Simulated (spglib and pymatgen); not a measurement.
```cif
data_Cl2Zr2
_chemical_formula_sum 'Zr2 Cl2'
_space_group_name_H-M_alt 'P-3m1'
_space_group_IT_number 164
_space_group_name_Hall '-P 3 2"'
_cell_length_a 3.34721
_cell_length_b 3.34721
_cell_length_c 9.56815
_cell_angle_alpha 90.000
_cell_angle_beta 90.000
_cell_angle_gamma 120.000
loop_
_atom_site_label
_atom_site_type_symbol
_atom_site_symmetry_multiplicity
_atom_site_Wyckoff_symbol
_atom_site_fract_x
_atom_site_fract_y
_atom_site_fract_z
_atom_site_occupancy
Zr1 Zr 2 d 0.33333 0.66667 0.36887 1
Cl1 Cl 2 d 0.66667 0.33333 0.18095 1
```

Question: Which lines does a powder of this crystal give with Cu Kα radiation (λ = 1.54184 Å)?

Answer: Simulated powder pattern, Cu Kα, λ = 1.54184 Å (kinematic, ideal powder, no thermal factors, no anomalous dispersion; the 30 strongest lines at most, above 1 %, up to 2θ = 90°):

```json
[
 {"2θ (°)": "9.24", "d (Å)": "9.568", "I/Imax (%)": "86", "hkl": "(0001)"},
 {"2θ (°)": "18.55", "d (Å)": "4.784", "I/Imax (%)": "8.7", "hkl": "(0002)"},
 {"2θ (°)": "27.98", "d (Å)": "3.189", "I/Imax (%)": "4.1", "hkl": "(0003)"},
 {"2θ (°)": "30.85", "d (Å)": "2.899", "I/Imax (%)": "29", "hkl": "(1 0 -1 0)"},
 {"2θ (°)": "32.27", "d (Å)": "2.774", "I/Imax (%)": "19", "hkl": "(0 1 -1 1)+(1 0 -1 1)"},
 {"2θ (°)": "36.23", "d (Å)": "2.479", "I/Imax (%)": "100", "hkl": "(1 0 -1 2)+(0 1 -1 2)"},
 {"2θ (°)": "37.60", "d (Å)": "2.392", "I/Imax (%)": "13", "hkl": "(0004)"},
 {"2θ (°)": "42.12", "d (Å)": "2.145", "I/Imax (%)": "22", "hkl": "(1 0 -1 3)+(0 1 -1 3)"},
 {"2θ (°)": "47.51", "d (Å)": "1.914", "I/Imax (%)": "4.4", "hkl": "(0005)"},
 {"2θ (°)": "49.40", "d (Å)": "1.845", "I/Imax (%)": "15", "hkl": "(0 1 -1 4)+(1 0 -1 4)"},
 {"2θ (°)": "54.86", "d (Å)": "1.674", "I/Imax (%)": "21", "hkl": "(1 1 -2 0)"},
 {"2θ (°)": "55.76", "d (Å)": "1.649", "I/Imax (%)": "6.3", "hkl": "(1 1 -2 1)"},
 {"2θ (°)": "57.73", "d (Å)": "1.597", "I/Imax (%)": "9.6", "hkl": "(0 1 -1 5)+(1 0 -1 5)"},
 {"2θ (°)": "58.42", "d (Å)": "1.580", "I/Imax (%)": "1.8", "hkl": "(1 1 -2 2)"},
 {"2θ (°)": "62.69", "d (Å)": "1.482", "I/Imax (%)": "3.1", "hkl": "(1 1 -2 3)"},
 {"2θ (°)": "64.27", "d (Å)": "1.449", "I/Imax (%)": "3.3", "hkl": "(2 0 -2 0)"},
 {"2θ (°)": "65.09", "d (Å)": "1.433", "I/Imax (%)": "2.8", "hkl": "(2 0 -2 1)+(0 2 -2 1)"},
 {"2θ (°)": "66.97", "d (Å)": "1.397", "I/Imax (%)": "6.9", "hkl": "(1 0 -1 6)+(0 1 -1 6)"},
 {"2θ (°)": "67.53", "d (Å)": "1.387", "I/Imax (%)": "15", "hkl": "(0 2 -2 2)+(2 0 -2 2)"},
 {"2θ (°)": "68.41", "d (Å)": "1.371", "I/Imax (%)": "13", "hkl": "(1 1 -2 4)"},
 {"2θ (°)": "68.67", "d (Å)": "1.367", "I/Imax (%)": "1.6", "hkl": "(0007)"},
 {"2θ (°)": "71.50", "d (Å)": "1.320", "I/Imax (%)": "4.5", "hkl": "(0 2 -2 3)+(2 0 -2 3)"},
 {"2θ (°)": "75.46", "d (Å)": "1.260", "I/Imax (%)": "6.4", "hkl": "(1 1 -2 5)"},
 {"2θ (°)": "76.91", "d (Å)": "1.240", "I/Imax (%)": "3.9", "hkl": "(2 0 -2 4)+(0 2 -2 4)"},
 {"2θ (°)": "77.15", "d (Å)": "1.236", "I/Imax (%)": "6.2", "hkl": "(1 0 -1 7)+(0 1 -1 7)"},
 {"2θ (°)": "83.71", "d (Å)": "1.155", "I/Imax (%)": "3.4", "hkl": "(2 0 -2 5)+(0 2 -2 5)"},
 {"2θ (°)": "83.79", "d (Å)": "1.155", "I/Imax (%)": "1.9", "hkl": "(1 1 -2 6)"},
 {"2θ (°)": "88.42", "d (Å)": "1.106", "I/Imax (%)": "1.4", "hkl": "(0 1 -1 8)+(1 0 -1 8)"},
 {"2θ (°)": "89.44", "d (Å)": "1.096", "I/Imax (%)": "2.8", "hkl": "(2 1 -3 0)"}
]
```

Coordinates from mp-1067974 of the Materials Project (computed, not measured). (spglib and pymatgen; tolerance 0.01 Å.)
